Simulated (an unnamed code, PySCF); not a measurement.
Gas-phase reaction (SMILES): C1=CCC1 [cyclobutene] + 5 [H][H] (H2) → 4 C (CH4); energy of full hydrogenation.

Geometries: B3LYP-D3(BJ)/def2-TZVP minima from the unnamed code, one conformer each, not searched for the lowest. Cores are frozen in the correlated levels unless marked. No spin-orbit coupling. Non-relativistic. CBS(X,Y): correlation extrapolated as X^-3; Hartree-Fock from the larger set. [CCSD(T)-MP2]/basis is that difference in the basis named. Thermal terms are rigid-rotor harmonic-oscillator values from B3LYP-D3(BJ) frequencies (PySCF) at 298.15 K and 1 atm. 1 Eh = 627.5095 kcal/mol.

| species | E, RI-MP2/CBS(cc-pVTZ,cc-pVQZ)+[CCSD(T)-MP2]/cc-pVTZ (unnamed code) (Eh) | E, wB97X-V/def2-TZVPD (unnamed code) (Eh) | H - E (Eh) | G - E (Eh) |
|---|---|---|---|---|
| C1=CCC1 | -155.75737 | -155.98348 | 0.09104 | 0.06132 |
| [H][H] (H2) | -1.17529 | -1.17238 | 0.01336 | -0.00144 |
| C (CH4) | -40.46125 | -40.51531 | 0.04840 | 0.02728 |

Task: Work out ΔE and ΔH, ΔG, ΔS and the equilibrium constant at 298.15 K at the first level, then ΔH at the second.

Result: 
1. ΔE = [4×(-40.46125)] - [(-155.75737) + 5×(-1.17529)] = -0.21118 Eh = -132.5 kcal/mol at RI-MP2/CBS(cc-pVTZ,cc-pVQZ)+[CCSD(T)-MP2]/cc-pVTZ.
2. The terms H - E add up to 0.03576 Eh, so ΔH = (-0.21118 + (0.03576))×627.5095 = -110.1 kcal/mol.
3. The terms G - E add up to 0.05500 Eh, so ΔG = -98.0 kcal/mol, and ΔS = (0.03576 - (0.05500))×627509.5/298.15 = -40.5 cal/(mol K).
4. log10 K = -ΔG/(RT ln 10) = 71.8, with RT ln 10 = 1.3642 kcal/mol.
5. With ΔH and ΔS taken as constant, ΔG changes sign near ΔH/ΔS = 2720 K, a rough figure that leaves out heat capacities.
6. At wB97X-V/def2-TZVPD the same steps give ΔE = -135.5 and ΔH = -113.0 kcal/mol, a shift of -2.9 from the first level.
7. Tabulated enthalpies of formation (C1=CCC1 37.5 kcal/mol, ATcT 1.112; [H][H] (H2) 0.0 kcal/mol, zero by definition; C (CH4) -17.8 kcal/mol, ATcT 1.112) give ΔH = -108.7, so the errors are -1.4 and -4.3 kcal/mol; the tables hold anharmonic motion, scalar relativity, and any other conformers, which both levels lack, and core correlation, which the frozen-core level lacks.
